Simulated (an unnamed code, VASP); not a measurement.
**CaH2S2: VASP beside the unnamed code**

Wanted: the spread between two codes on one cell, functional and k mesh. Of the first pair: The structure shown is the start of the unnamed-code relaxation below; VASP solves that cell, so the two are compared at the walk's first step.

Calculated with the unnamed code; plane waves, with VASP 6.6.1 beside it; PBE.

### 1. The starting structure

The cell holds 5 atoms: 1 Ca, 2 S and 2 H. Cell: a = 4.270 Å, b = 4.270 Å, c = 33.814 Å, α = 90.0°, β = 90.0°, γ = 120.0°. Vacuum lies along c. The height across the vacuum is the one that the program set for its solve, not the one typed.

Structure file:

```cif
data_structure
_symmetry_space_group_name_H-M 'P 1'
_symmetry_Int_Tables_number 1
_cell_length_a 4.2699
_cell_length_b 4.2699
_cell_length_c 33.8145
_cell_angle_alpha 90.000
_cell_angle_beta 90.000
_cell_angle_gamma 120.000
_cell_volume 533.92
loop_
_atom_site_label
_atom_site_type_symbol
_atom_site_fract_x
_atom_site_fract_y
_atom_site_fract_z
_atom_site_occupancy
Ca1 Ca 0.66667 0.33333 0.29882 1
S2 S 0.00000 0.00000 0.33927 1
S3 S 0.33333 0.66667 0.25837 1
H4 H 0.00000 0.00000 0.37286 1
H5 H 0.33333 0.66667 0.22478 1
```

### 2. The unnamed code: relaxation, PBE

The unnamed code runs on its default PAW (the set named soft_2) files.

The two programs are compared at the cell with which this relaxation starts, whose forces are those of its first step.

Contents of input.yaml:

```yaml
crystal:
  lattice:
    - [4.26994, 0.0, 0.0]
    - [-2.13497, 3.69787651, 0.0]
    - [0.0, 0.0, 20.208727]
  atoms:
    - { symbol: Ca, position: [0.66666667, 0.33333333, 0.5] }
    - { symbol: S, position: [0.0, 0.0, 0.56768318] }
    - { symbol: S, position: [0.33333333, 0.66666667, 0.43231682] }
    - { symbol: H, position: [0.0, 0.0, 0.62388825] }
    - { symbol: H, position: [0.33333333, 0.66666667, 0.37611175] }
  periodic: [true, true, false]
kpoints:
  mp_grid: { grid: [7, 7, 1] }
scf:
  occupations: { method: fermi_dirac, width: 0.05 }
hamiltonian:
  xc: pbe
  pseudopotentials: { kind: paw }
output:
  forces: true
  stress: true
relax:
  f_tol: 0.02
  max_steps: 50
  cell: {}
```

On the command line:

```sh
$ dft run input.yaml --threads 4 --pin off --max-ram 8192MiB --backend cpu --events-out ev --progress --plain --runs-dir out
```

Numbers of over 12 decimals in the logs are rounded to 6 here.

The log of the run:

```text
Warning: crystal.periodic: the lattice vector that does not repeat stood 0.000° off the slab's normal, 20.209 Å along it as the deck builds it. The run solves the slab on a vector along the normal, 33.814 Å long, with every atom where it was (on the deck's vector they left 15.20 Å outside them, and the widest stretch free of ions among them is 1.37 Å). A fractional position that the run reports is one of the run's ce [...]
crystal.periodic: the lattice vector that does not repeat stood 0.000° off the slab's normal, 20.209 Å along it as the deck builds it. The run solves the slab on a vector along the normal, 33.814 Å long, with every atom where it was (on the deck's vector they left 15.20 Å outside them, and the widest stretch free of ions among them is 1.37 Å). A fractional position that the run reports is one of the run's cell, which [...]
Engine: dft, x86_64-unknown-linux-gnu
Pseudopotentials: kind: paw
Pseudopotential: Ca, paw, valence charge 10, recommended cutoff 420 eV (normal), Ca.paw
Pseudopotential: S, paw, valence charge 6, recommended cutoff 420 eV (normal), S.paw
Pseudopotential: H, paw, valence charge 1, recommended cutoff 420 eV (normal), H.paw
Functional definition: PBE
  parameter kappa = 0.804
  parameter beta = 0.066725
  exchange = pbe_x(kappa = kappa, mu = beta*pi^2/3)
  correlation = pbe_c(beta = beta)
Crystal: 5 atoms, lattice volume = 533.921 Å³
Basis set: ecut = 420 eV, 10403 PW (Γ), exchange–correlation on 60×60×480 points (8 copies of the dense FFT grid, shifted against one another)
Bands: 17, of which v1, the nominal top of the filled ones, is band 12 counted from 1 (11 counted from 0)
Symmetry: 12 space group operations
Space group: P-3m1 (ITA 164), of the structure as read, at distance tolerance 8.1e-5 Å
k-points: 8 of 49
Non-local potential: Ca, projectors of the file, l = 0: 3, l = 1: 2, l = 2: 2
Non-local potential: S, projectors of the file, l = 0: 2, l = 1: 2, l = 2: 2
Non-local potential: H, projectors of the file, l = 0: 2, l = 1: 1
PAW form: soft (Blöchl's): semilocal exchange-correlation on the pseudo side does not see the compensation charge
PAW one-centre angular grid: Ca, 110 points (default); XC on 64 Gauss nodes
PAW one-centre angular grid: S, 110 points (default); XC on 64 Gauss nodes
PAW one-centre angular grid: H, 110 points (default); XC on 64 Gauss nodes
Initial density: superposition of atomic densities (neutral atoms: chi_scale 0, normalization atom), corrected by the library's trained network
Initial wavefunctions: pseudopotential atomic-orbital guess
Functional: x = pbe(κ = 0.804, μ = 0.219515), c = pbe(β = 0.066725)
[...]
Crystal: 5 atoms, lattice volume = 568.315 Å³
Basis set: ecut = 420 eV, 11195 PW (Γ), exchange–correlation on 60×60×480 points (8 copies of the dense FFT grid, shifted against one another)
iter 1 solved again at ethr=1.21e-6 eV; its pass at ethr=3.10e-3 eV (dr2=2.91e-4 eV) is discarded
SCF iter   1: F=—  HF=-3657.253392 eV  |F-HF|=—  |Δ(HF+E_count)|=         —  Δρ=2.42e-4  dr2=2.42e-4  ethr=1.21e-6  ⟨swp⟩=3.1  Hψ=1013  notcnv=0
preconditioner: auto → none  [insulator: Δε(μ)=3.845 eV  Ē_g=9.479 eV  σ=0.050 eV  W_gap=1.00  n_scr=16 (ndim 8)  ℏωp=6.2 eV  f_vac=0.790  D(μ)=0.00/eV (n_scr^D=0)  ε∞_Penn≈1.4]
SCF iter   2: F=—  HF=-3657.253356 eV  |F-HF|=—  |Δ(HF+E_count)|=   3.52e-5  Δρ=8.65e-5  dr2=5.90e-5  ethr=1.01e-6  ⟨swp⟩=2.0  Hψ=184  notcnv=0
SCF iter   3: F=—  HF=-3657.253329 eV  |F-HF|=—  |Δ(HF+E_count)|=   2.76e-5  Δρ=6.19e-5  dr2=1.60e-5  ethr=2.46e-7  ⟨swp⟩=2.5  Hψ=190  notcnv=0
SCF iter   4: F=—  HF=-3657.253183 eV  |F-HF|=—  |Δ(HF+E_count)|=   1.46e-4  Δρ=1.31e-5  dr2=5.54e-7  ethr=6.66e-8  ⟨swp⟩=2.1  Hψ=176  notcnv=0
SCF iter   5: F=-3657.253183 eV  HF=-3657.253183 eV  |F-HF|=1.60e-9  |Δ(HF+E_count)|=   1.43e-7  Δρ=2.58e-6  dr2=2.55e-8  ethr=1.83e-10  ⟨swp⟩=4.4  Hψ=660  notcnv=0
SCF 6 converged in 5 iterations: F = -3657.253183 eV  dr2 = 2.55e-8
relax step   6: F+E_penalty+E_count = -3657.25318282 eV  Δ(F+E_penalty+E_count) = -1.585e-4 eV  max|allowed force component| = 2.299e-2 eV/Å  Δτ_max = 0.0051 Å  P = +0.060 N/m  Ω = 568.315 Å³  energy of the carried Pulay correction = -2.702e-3 eV  fix = [c, alpha, beta]  reactions: c +0.000 N/m  (5 SCF iters, dr2 threshold 4.38e-8 eV, accepted)
[...]
relax step   7: F+E_penalty+E_count = -3657.25317514 eV  Δ(F+E_penalty+E_count) = +7.682e-6 eV  max|allowed force component| = 2.143e-2 eV/Å  Δτ_max = 0.0016 Å  P = +0.027 N/m  Ω = 569.398 Å³  energy of the carried Pulay correction = -2.784e-3 eV  fix = [c, alpha, beta]  reactions: c +0.000 N/m  (5 SCF iters, dr2 threshold 3.30e-8 eV, accepted)
[...]
relax step   8: F+E_penalty+E_count = -3657.25315069 eV  Δ(F+E_penalty+E_count) = +2.444e-5 eV  max|allowed force component| = 5.957e-3 eV/Å  Δτ_max = 0.0008 Å  P = +0.002 N/m  Ω = 570.087 Å³  energy of the carried Pulay correction = -2.837e-3 eV  fix = [c, alpha, beta]  reactions: c +0.000 N/m  (4 SCF iters, dr2 threshold 2.87e-8 eV, accepted)
[...]
relax step   9: F+E_penalty+E_count = -3657.25556612 eV  Δ(F+E_penalty+E_count) = -2.415e-3 eV  max|allowed force component| = 7.602e-3 eV/Å  Δτ_max = 0.0000 Å  P = +0.003 N/m  Ω = 570.087 Å³  fix = [c, alpha, beta]  reactions: c +0.000 N/m  stress off target by 3.22e-3 N/m on what of the cell is left free  SCF on the basis re-selected at this cell (its energy is not comparable with the rows above)  (6 SCF iters)
basis re-selected at this cell: Δ(F+E_penalty+E_count) = -2.415e-3 eV, ΔP = +0.001 N/m vs the last step (what re-selecting the basis moved, of the pressure what is left beyond the Pulay correction that the steps carried, after the strain that the cell walked since its last selection, with what the two solves' SCF thresholds leave and, on support functions, any second-order correction that the steps lacked; it is no m [...]
SCF converged after 6 iterations
Free energy (F): -3657.255566 eV
Harris-Foulkes:  -3657.255566 eV  (|F-HF|=1.34e-8)
Internal energy: -3657.255566 eV  (E = F + TS)
E sigma→0 (E₀):  -3657.255566 eV
Fermi energy:    -3.262806 eV
--- Per-component energies (eV) ---
  E_band       = -395.353334
  E_kinetic    = 518.404604
  E_local      = -22729.395152  (includes V_loc(G=0)·N_el)
  E_nonlocal   = 123.248599
  E_hartree    = 11068.717112
  E_xc         = -349.629648
  E_vxc        = -369.295815  (∫ρ·V_xc dr)
  E_paw        = -2060.089018  (= ΣΔE_a)
  E_vpaw       = -75.747236  (= ΣTr[D̂ρ^β])
  E_aug_tail   = -0.002377  (compensation charges beyond the density's cutoff)
  E_ewald      = 9771.490315
  E_smearing   = -0.000000  (= −TS)
  E_closure    = 0.000000  (closes the sum)
  Σ components = -3657.255566   (vs F -3657.255566, Δ=0.00e0)
--- Forces (eV/Å), atoms counted from 1 ---
  atom   1  Ca     0.00000000     0.00000000     0.00000000
  atom   2  S      0.00000000    -0.00000000     0.00760198
  atom   3  S      0.00000000     0.00000000    -0.00760198
  atom   4  H      0.00000000    -0.00000000    -0.00659506
  atom   5  H     -0.00000000     0.00000000     0.00659506
  max |Σ_I F_I| component: 4.63e-18 eV/Å
--- 2D stress c σ (N/m, compression-positive) ---
        0.003216       0.000000       0.000000
        0.000000       0.003216       0.000000
        0.000000       0.000000       0.000000
  P = ½ c Tr σ = 0.0032 N/m
--- Relaxed structure (8 steps of the walk, 8 accepted, 1 SCFs on fresh bases) ---
  F+E_penalty+E_count = -3657.25556612 eV   max|allowed force component| = 7.602e-3 eV/Å   (the final SCF, on the basis selected at the relaxed cell)
  cell:  # Å, volume = 570.0869 Å³
    - [4.412186, 0.0, 0]
    - [-2.206093, 3.821065, 0]
    - [0, 0, 33.814495291031]
  atoms:
    - { symbol: Ca, position: [0.666667, 0.333333, 0.298818] }
    - { symbol: S, position: [4.440892102636529e-17, 2.812565012122812e-17, 0.337599] }
    - { symbol: S, position: [0.333333, 0.666667, 0.260036] }
    - { symbol: H, position: [4.440892102636529e-17, 2.812565012122812e-17, 0.377511] }
    - { symbol: H, position: [0.333333, 0.666667, 0.220124] }
```

Run time: 15 s. Hardware: 4 threads of Intel Xeon Platinum 8488C (Sapphire Rapids), shared host; peak memory 0.8 GiB.

Reading the cycles: dr2 is the Hartree energy of the density residual (eV), the measure of convergence; HF is the Harris–Foulkes estimate of the energy, which meets the free energy F at convergence.

### 3. VASP: single point, PBE, start cell, pair 1

The same cell, functional, mesh and smearing now go to VASP, with its own data sets.

Lines of VASP's logs that name or quote its potential files are left out.

Contents of INCAR:

```
SYSTEM = CaH2S2
PREC = Accurate
ENCUT = 400
EDIFF = 1E-06
NELM = 120
ISMEAR = -1
SIGMA = 0.05
LREAL = .FALSE.
ALGO = Normal
GGA = PE
NBANDS = 18
LORBIT = 11
LWAVE = .FALSE.
LCHARG = .FALSE.
ISIF = 2
LDIPOL = .TRUE.
IDIPOL = 3
DIPOL = 0.5 0.5 0.299
LVHAR = .TRUE.
LASPH = .TRUE.
GGA_COMPAT = .FALSE.
EFERMI = MIDGAP
NELMDL = -8
KPAR = 2
```

Contents of POSCAR:

```
CaH2S2
1.0
    4.2699400000      0.0000000000      0.0000000000
   -2.1349700000      3.6978770000      0.0000000000
    0.0000000000      0.0000000000     33.8144950000
Ca S H
1 2 2
Direct
    0.6666667117      0.3333334235      0.2988175337
    0.0000000000      0.0000000000      0.3392673467
    0.3333332883      0.6666665765      0.2583676911
    0.0000000000      0.0000000000      0.3728574684
    0.3333332883      0.6666665765      0.2247775695
```

Contents of KPOINTS:

```
Automatic mesh
0
Gamma
7 7 1
0 0 0
```

Potentials, in the order of the species: Ca_sv, S and H (PBE family, release 64).

On the command line:

```sh
$ mpirun -np 2 vasp_std
```

The log of the run:

```text
[banner, memory and clock lines left out]
running    2 mpi-ranks, on    1 nodes
 distrk:  each k-point on    1 cores,    2 groups
 distr:  one band on    1 cores,    1 groups

 POSCAR found type information on POSCAR CaS H
 POSCAR found :  3 types and       5 ions
 LDA part: xc-table for (Slater+PW92), standard interpolation
 POSCAR, INCAR and KPOINTS ok, starting setup
 FFT: planning ... GRIDC
 FFT: planning ... GRID_SOFT
 FFT: planning ... GRID
 WAVECAR not read
 entering main loop
       N       E                     dE             d eps       ncg     rms          rms(c)
DAV:   1     0.128808746289E+03    0.12881E+03   -0.85327E+03   392   0.730E+02
DAV:   2     0.239385542710E+00   -0.12857E+03   -0.12648E+03   374   0.183E+02
DAV:   3    -0.201890730094E+02   -0.20428E+02   -0.20398E+02   424   0.623E+01
DAV:   4    -0.213445461706E+02   -0.11555E+01   -0.11542E+01   478   0.126E+01
DAV:   5    -0.213620288102E+02   -0.17483E-01   -0.17473E-01   448   0.174E+00
DAV:   6    -0.213625030496E+02   -0.47424E-03   -0.47417E-03   470   0.264E-01
DAV:   7    -0.213625138203E+02   -0.10771E-04   -0.10770E-04   480   0.352E-02
DAV:   8    -0.213625143095E+02   -0.48928E-06   -0.48926E-06   480   0.650E-03    0.136E+01
DAV:   9    -0.202208500808E+02    0.11417E+01   -0.17682E+00   358   0.563E+00    0.912E+00
DAV:  10    -0.198552597755E+02    0.36559E+00   -0.15101E+00   410   0.582E+00    0.228E+00
DAV:  11    -0.198079763712E+02    0.47283E-01   -0.21862E-01   430   0.213E+00    0.791E-01
DAV:  12    -0.198042754754E+02    0.37009E-02   -0.87330E-03   464   0.623E-01    0.417E-01
DAV:  13    -0.198032527302E+02    0.10227E-02   -0.25804E-03   470   0.314E-01    0.298E-01
DAV:  14    -0.197972145792E+02    0.60382E-02   -0.51363E-03   432   0.297E-01    0.603E-02
[...]
DAV:  19    -0.198011907780E+02   -0.47610E-03   -0.28266E-05   408   0.217E-02    0.972E-03
DAV:  20    -0.198014092031E+02   -0.21843E-03   -0.15094E-05   394   0.152E-02    0.221E-03
DAV:  21    -0.198015005412E+02   -0.91338E-04   -0.38813E-06   400   0.719E-03    0.177E-03
DAV:  22    -0.198015615128E+02   -0.60972E-04   -0.24781E-06   322   0.503E-03    0.150E-03
DAV:  23    -0.198015782491E+02   -0.16736E-04   -0.39031E-07   334   0.262E-03    0.902E-04
DAV:  24    -0.198015845455E+02   -0.62964E-05   -0.12917E-07   298   0.149E-03    0.291E-04
DAV:  25    -0.198015856404E+02   -0.10949E-05   -0.19709E-08   350   0.578E-04    0.149E-04
DAV:  26    -0.198015863035E+02   -0.66313E-06   -0.53432E-09   296   0.345E-04
   1 F= -.19801586E+02 E0= -.19801586E+02  d E =-.260715E-17
```

(Continued in part 2 of 2.)

[Lines on the potential files, build, host, timing and source positions are cut from VASP's logs without a mark.]

[Logs are printed without paths, hosts, clocks, repeated set-up lines and the standing remarks that a program may print on its own settings, such as how far it seeks lower states.]

[Hosts, paths, dates, database ids (printed as entryN), source tags and the programs' standing remarks are cut or masked in the printed files.]

[VASP runs that did not converge can be left out without a line of their own.]
